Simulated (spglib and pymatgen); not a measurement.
**Eu₂Al₃Ag in R-3m**

Space group R-3m, hexagonal axes (No. 166); a = b = 5.7356 Å, c = 13.8477 Å, α = β = 90.00°, γ = 120.00°

```json
[
 {"atom": "Eu", "site": "6c", "symmetry": "3m", "x": "0.0000", "y": "0.0000", "z": "0.1236"},
 {"atom": "Al", "site": "9e", "symmetry": ".2/m", "x": "0.0000", "y": "0.5000", "z": "0.0000"},
 {"atom": "Ag", "site": "3b", "symmetry": "-3m", "x": "0.0000", "y": "0.0000", "z": "0.5000"}
]
```

In the conventional cell, repeated periodically, the Ag atom at (0.0000, 0.0000, 0.5000) of the first cell is removed; no atom relaxes.

Problem. What space group results, and how do the sites split?

Solution. Trigonal, point group -3m (order 12, from 12), Pearson symbol hP17. (No energy is implied.) Sites in one of the equivalent settings:

Space group P-3m1 (No. 164); a = 5.7356 Å, b = 5.7356 Å, c = 13.8477 Å, α = 90.00°, β = 90.00°, γ = 120.00°

```
atom  site  symmetry       x       y       z
----  ----  --------  ------  ------  ------
Eu      2d       3m.  0.6667  0.3333  0.2098
Eu      2d       3m.  0.6667  0.3333  0.4569
Al      3e     .2/m.  0.0000  0.5000  0.0000
Al      6i       .m.  0.1667  0.3333  0.3333
Ag      2d       3m.  0.3333  0.6667  0.1667
Eu      2c       3m.  0.0000  0.0000  0.1236
```

Coordinates from mp-1225429 of the Materials Project (computed, not measured). Analysis: spglib and pymatgen, 0.01 Å.
